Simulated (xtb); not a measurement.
xtb input for C₃H₁₁ClSi₂, SMILES CC[Si@@](C)([SiH3])Cl, GFN2-xTB. 

```
$ xtb mol.xyz --gfn 2 --sp --chrg 0 --uhf 0 --json
$ cat mol.xyz
17

C     -2.05941817    -1.09839996     1.54447563
C     -0.54625855    -0.91157322     1.47469521
Si     0.04105766     0.21931752     0.03866303
C     -0.86880037     1.89581939     0.15468424
Si     2.35243481     0.45760904     0.01194061
Cl    -0.62394968    -0.66267387    -1.69492096
H     -2.55668322    -0.15090269     1.73816228
H     -2.32637694    -1.79016823     2.34167744
H     -2.43844217    -1.49856206     0.60698124
H     -0.19439045    -0.50353180     2.42388370
H     -0.07675188    -1.89215358     1.37128190
H     -0.55350777     2.56508783    -0.64124523
H     -0.66278667     2.39064072     1.09936669
H     -1.94614295     1.77740248     0.06968223
H      3.06492069    -0.81589850    -0.11584091
H      2.81419988     1.31094129    -1.08550177
H      2.82107410     1.08055155     1.25362767
```

Output:

```
[banner left out]
          |                Calculation Setup                |
           -------------------------------------------------



           -------------------------------------------------
          |                 G F N 2 - x T B                 |
           -------------------------------------------------

        Reference                      10.1021/acs.jctc.8b01176
      * Hamiltonian:
        H0-scaling (s, p, d)           1.850000    2.230000    2.230000
        zeta-weighting                 0.500000
      * Dispersion:
        s8                             2.700000
        a1                             0.520000
        a2                             5.000000
        s9                             5.000000
      * Repulsion:
        kExp                           1.500000    1.000000
        rExp                           1.000000
      * Coulomb:
        alpha                          2.000000
        third order                    shell-resolved
        anisotropic                    true
        a3                             3.000000
        a5                             4.000000
        cn-shift                       1.200000
        cn-exp                         4.000000
        max-rad                        5.000000


          ...................................................
          :                      SETUP                      :
          :.................................................:
          :  # basis functions                  53          :
          :  # atomic orbitals                  50          :
          :  # shells                           26          :
          :  # electrons                        38          :
          :  max. iterations                   250          :
          :  Hamiltonian                  GFN2-xTB          :
          :  restarted?                      false          :
          :  GBSA solvation                  false          :
          :  PC potential                    false          :
          :  electronic temp.          300.0000000     K    :
          :  accuracy                    1.0000000          :
          :  -> integral cutoff          0.2500000E+02      :
          :  -> integral neglect         0.1000000E-07      :
          :  -> SCF convergence          0.1000000E-05 Eh   :
          :  -> wf. convergence          0.1000000E-03 e    :
          :  Broyden damping             0.4000000          :
          :  net charge                          0          :
          :  unpaired electrons                  0          :
          ...................................................

 iter      E             dE          RMSdq      gap      omega  full diag
   1    -20.1462208 -0.201462E+02  0.437E+00    4.79       0.0  T
   2    -20.2598924 -0.113672E+00  0.222E+00    4.35       1.0  T
   3    -20.2688095 -0.891711E-02  0.121E+00    4.38       1.0  T
   4    -20.2708752 -0.206575E-02  0.980E-01    4.44       1.0  T
   5    -20.2747140 -0.383878E-02  0.455E-01    4.45       1.0  T
   6    -20.2754249 -0.710906E-03  0.240E-01    4.46       1.0  T
   7    -20.2754697 -0.448169E-04  0.765E-02    4.45       1.0  T
   8    -20.2754786 -0.883097E-05  0.346E-02    4.45       1.0  T
   9    -20.2754793 -0.740083E-06  0.158E-02    4.44       1.5  T
  10    -20.2754797 -0.364392E-06  0.603E-03    4.44       4.0  T
  11    -20.2754797 -0.871537E-07  0.306E-03    4.44       7.9  T
  12    -20.2754798 -0.188597E-07  0.169E-03    4.44      14.3  T
  13    -20.2754798 -0.100818E-07  0.127E-03    4.44      19.1  T
  14    -20.2754798 -0.893007E-08  0.474E-04    4.44      51.2  T
  15    -20.2754798 -0.819711E-09  0.259E-04    4.44      93.8  T

   *** convergence criteria satisfied after 15 iterations ***

         #    Occupation            Energy/Eh            Energy/eV
      -------------------------------------------------------------
         1        2.0000           -1.0451080             -28.4388
       ...           ...                  ...                  ...
        13        2.0000           -0.4337105             -11.8019
        14        2.0000           -0.4329984             -11.7825
        15        2.0000           -0.4306010             -11.7172
        16        2.0000           -0.4278588             -11.6426
        17        2.0000           -0.4270784             -11.6214
        18        2.0000           -0.3972003             -10.8084
        19        2.0000           -0.3706258             -10.0852 (HOMO)
        20                         -0.2072827              -5.6405 (LUMO)
        21                         -0.2069907              -5.6325
        22                         -0.1863424              -5.0706
        23                         -0.1558899              -4.2420
        24                         -0.1459892              -3.9726
       ...                                ...                  ...
        50                          0.7583467              20.6357
      -------------------------------------------------------------
                  HL-Gap            0.1633431 Eh            4.4448 eV
             Fermi-level           -0.2889543 Eh           -7.8628 eV

 SCC (total)                   0 d,  0 h,  0 min,  0.023 sec
 SCC setup                      ...        0 min,  0.000 sec (  0.763%)
 Dispersion                     ...        0 min,  0.000 sec (  0.611%)
 classical contributions        ...        0 min,  0.000 sec (  0.188%)
 integral evaluation            ...        0 min,  0.004 sec ( 15.962%)
 iterations                     ...        0 min,  0.013 sec ( 57.693%)
 molecular gradient             ...        0 min,  0.005 sec ( 23.903%)
 printout                       ...        0 min,  0.000 sec (  0.556%)

         :::::::::::::::::::::::::::::::::::::::::::::::::::::
         ::                     SUMMARY                     ::
         :::::::::::::::::::::::::::::::::::::::::::::::::::::
         :: total energy             -20.064381648526 Eh    ::
         :: gradient norm              0.000175627569 Eh/a0 ::
         :: HOMO-LUMO gap              4.444791582481 eV    ::
         ::.................................................::
         :: SCC energy               -20.275408944562 Eh    ::
         :: -> isotropic ES            0.030957349774 Eh    ::
         :: -> anisotropic ES          0.004052326713 Eh    ::
         :: -> anisotropic XC          0.009699591086 Eh    ::
         :: -> dispersion             -0.013014319152 Eh    ::
         :: repulsion energy           0.211027296036 Eh    ::
         :: add. restraining           0.000000000000 Eh    ::
         :: total charge              -0.000000000000 e     ::
         :::::::::::::::::::::::::::::::::::::::::::::::::::::

           -------------------------------------------------
          |                Property Printout                |
           -------------------------------------------------

    * Orbital Energies and Occupations

         #    Occupation            Energy/Eh            Energy/eV
      -------------------------------------------------------------
         1        2.0000           -1.0451080             -28.4388
       ...           ...                  ...                  ...
         7        2.0000           -0.4988848             -13.5753
         8        2.0000           -0.4829057             -13.1405
         9        2.0000           -0.4756089             -12.9420
        10        2.0000           -0.4718778             -12.8404
        11        2.0000           -0.4595382             -12.5047
        12        2.0000           -0.4432730             -12.0621
        13        2.0000           -0.4337105             -11.8019
        14        2.0000           -0.4329984             -11.7825
        15        2.0000           -0.4306010             -11.7172
        16        2.0000           -0.4278588             -11.6426
        17        2.0000           -0.4270784             -11.6214
        18        2.0000           -0.3972003             -10.8084
        19        2.0000           -0.3706258             -10.0852 (HOMO)
        20                         -0.2072827              -5.6405 (LUMO)
        21                         -0.2069907              -5.6325
        22                         -0.1863424              -5.0706
        23                         -0.1558899              -4.2420
        24                         -0.1459892              -3.9726
        25                         -0.1193714              -3.2483
        26                         -0.0854891              -2.3263
        27                         -0.0703470              -1.9142
        28                         -0.0054531              -0.1484
        29                         -0.0010794              -0.0294
        30                          0.0173411               0.4719
       ...                                ...                  ...
        50                          0.7583467              20.6357
      -------------------------------------------------------------
                  HL-Gap            0.1633431 Eh            4.4448 eV
             Fermi-level           -0.2889543 Eh           -7.8628 eV

     #   Z          covCN         q      C6AA      α(0)
     1   6 C        3.759    -0.097    22.401     6.748
     2   6 C        3.695    -0.150    23.584     6.947
     3  14 Si       3.496     0.448   102.077    19.560
     4   6 C        3.648    -0.202    24.883     7.167
     5  14 Si       3.692     0.370   100.478    19.200
     6  17 Cl       0.803    -0.300   108.632    15.944
     7   1 H        0.925     0.028     2.613     2.528
     8   1 H        0.925     0.031     2.575     2.509
     9   1 H        0.925     0.034     2.534     2.489
    10   1 H        0.924     0.017     2.772     2.604
    11   1 H        0.924     0.022     2.707     2.573
    12   1 H        0.925     0.033     2.540     2.492
    13   1 H        0.925     0.032     2.565     2.505
    14   1 H        0.925     0.047     2.356     2.400
    15   1 H        0.918    -0.100     5.560     3.688
    16   1 H        0.918    -0.102     5.650     3.718
    17   1 H        0.918    -0.110     5.936     3.811

 Mol. C6AA /au·bohr⁶  :       4184.562218
 Mol. C8AA /au·bohr⁸  :     146198.056472
 Mol. α(0) /au        :        106.882383


Wiberg/Mayer (AO) data.
largest (>0.10) Wiberg bond orders for each atom

 ---------------------------------------------------------------------------
     #   Z sym  total        # sym  WBO       # sym  WBO       # sym  WBO
 ---------------------------------------------------------------------------
     1   6 C    3.996 --     2 C    1.028     7 H    0.990     9 H    0.990
                             8 H    0.985
     2   6 C    3.984 --     1 C    1.028    10 H    0.985    11 H    0.982
                             3 Si   0.871
     3  14 Si   3.744 --     6 Cl   1.030     4 C    0.907     2 C    0.871
                             5 Si   0.802
     4   6 C    3.982 --    13 H    0.990    12 H    0.987    14 H    0.980
                             3 Si   0.907
     5  14 Si   3.627 --    16 H    0.903    17 H    0.903    15 H    0.902
                             3 Si   0.802
     6  17 Cl   1.140 --     3 Si   1.030
     7   1 H    0.999 --     1 C    0.990
     8   1 H    0.998 --     1 C    0.985
     9   1 H    0.999 --     1 C    0.990
    10   1 H    1.000 --     2 C    0.985
    11   1 H    1.000 --     2 C    0.982
    12   1 H    0.999 --     4 C    0.987
    13   1 H    0.999 --     4 C    0.990
    14   1 H    0.997 --     4 C    0.980
    15   1 H    0.990 --     5 Si   0.902
    16   1 H    0.989 --     5 Si   0.903
    17   1 H    0.988 --     5 Si   0.903
 ---------------------------------------------------------------------------
Note: The following floating-point exceptions are signalling: IEEE_UNDERFLOW_FLAG IEEE_DENORMAL
normal termination of xtb

Topologies differ in total number of bonds
Writing topology from bond orders to xtbtopo.mol

molecular dipole:
                 x           y           z       tot (Debye)
 q only:        0.502       0.450       0.648
   full:        0.039       0.365       0.667       1.936
molecular quadrupole (traceless):
                xx          xy          yy          xz          yz          zz
 q only:        1.293      -0.747       1.197      -1.404      -1.332      -2.490
  q+dip:       -1.455      -1.870       2.694      -1.700      -1.665      -1.239
   full:       -1.385      -1.526       2.526      -1.695      -1.683      -1.141


           -------------------------------------------------
          | TOTAL ENERGY              -20.064381648526 Eh   |
          | GRADIENT NORM               0.000175627569 Eh/α |
          | HOMO-LUMO GAP               4.444791582481 eV   |
           -------------------------------------------------

------------------------------------------------------------------------
------------------------------------------------------------------------
 total:
 SCF:
```

The run converged.

Cost: roughly 0.07 core-seconds.
